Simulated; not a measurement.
Molecule: Si₂H₄ (charge -1, doublet). SMILES of the parent species: [SiH2]=[SiH2]
Geometry from a B3LYP-D3(BJ)/def2-TZVP optimisation:
```xyz
6

Si    -1.0917    -0.4215     0.0591
Si     1.0917     0.4215    -0.0591
H     -1.8042     0.1343    -1.1643
H     -1.7831     0.4021     1.1348
H      1.7831    -0.4021    -1.1348
H      1.8042    -0.1343     1.1643
```
Charge -1, spin multiplicity 2.

Parts of the frozen-core correlation energy in def2-TZVPP (hartree). Frozen orbitals: 10; correlated occupied orbitals by spin: 7 and 6; virtual: 123 and 124. UHF or UKS for open shells. No spin-orbit coupling. Non-relativistic.

| term | value |
|---|---|
| reference (HF) | -580.15869 |
| MP2 opposite-spin | ? |
| MP2 same-spin | ? |
| CCSD correlation | -0.29783 |
| (T) | ? |
| T1 diagnostic | 0.025 |
| largest doubles amplitude | 0.054 |
| <S^2> of the reference | 0.834 |

Problem. Fill in the missing entries.

Solution. 
- MP2 opposite-spin, value: -0.20957
- MP2 same-spin, value: -0.04226
- (T), value: -0.01278
